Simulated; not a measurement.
DFT, PBE, plane waves, the program's default PAW files: La4H9, atoms displaced (from the phase in space group 139, mp-1103808) (H9La4), 13 atoms. Basis and mesh were picked for this test and aren't claimed converged.

```yaml
cell: 6.93, 6.93, 6.93 Å; 132.2, 132.2, 70°
distance_to_the_nearest_atom: 2.38 to 2.42 Å
task: md
k mesh: 4×4×4
hamiltonian.xc: pbe
kind_of_files: paw
scf.occupations.method: fermi_dirac
scf.occupations.width: 0.05 eV
output.forces: true
md.timestep: 1 fs
md.n_steps: 12
md.ensemble: nve
md.temperature: 300 K
md.initial_velocities: maxwell_boltzmann
md.seed: 7
binding of workers (--pin): off
k-point pools (--kpoint-pools): 1
memory maximum (--max-ram): 8GiB
accuracy: medium (default)
basis.precision: auto (default)
basis.xc_grid: 2 (default)
scf.mixing.preconditioner: auto (default)
scf.convergence.dr2_threshold: 1.3e-08 (default)
scf.lower_state_search: light (default)
k-points after symmetry: 36
bands_at_the_start: 40
electrons: 53
plane waves at Γ: 3531
cutoff (eV): 420
FFT grid: 48×48×48
symmetry_operations: 1
```

One run each.

All on 4 threads. Base settings, kept where nothing else is said: scf.eigensolver.kind = auto (default), scf.mixing.algorithm = auto (default) (md.density_extrapolation not set). The settings tried:
- md.density_extrapolation = none
- scf.mixing.algorithm = anderson
- the base settings
- md.density_extrapolation = transplant
- scf.mixing.algorithm = broyden
- md.density_extrapolation = second_order
- scf.eigensolver.kind = davidson

Task: Predict which of these converge in the fewest SCF iterations (all cycles of the run, searches included).

Result: Fewest SCF iterations (all cycles of the run, searches included): md.density_extrapolation = second_order (47). Most among those that reach the base run's result: md.density_extrapolation = none (95). All converged.

```tsv
setting	SCF iterations (all cycles of the run, searches included)	applications of H to a band	end
md.density_extrapolation = second_order	47	206393	converged
the base settings	70	238492	converged
scf.mixing.algorithm = broyden	76	267251	converged
scf.mixing.algorithm = anderson	76	266835	converged
md.density_extrapolation = transplant	78	277742	converged
scf.eigensolver.kind = davidson	81	428267	converged
md.density_extrapolation = none	95	332602	converged
```

An iteration's cost differs between solvers, so these counts don't give the time.

Keys are those of the program.
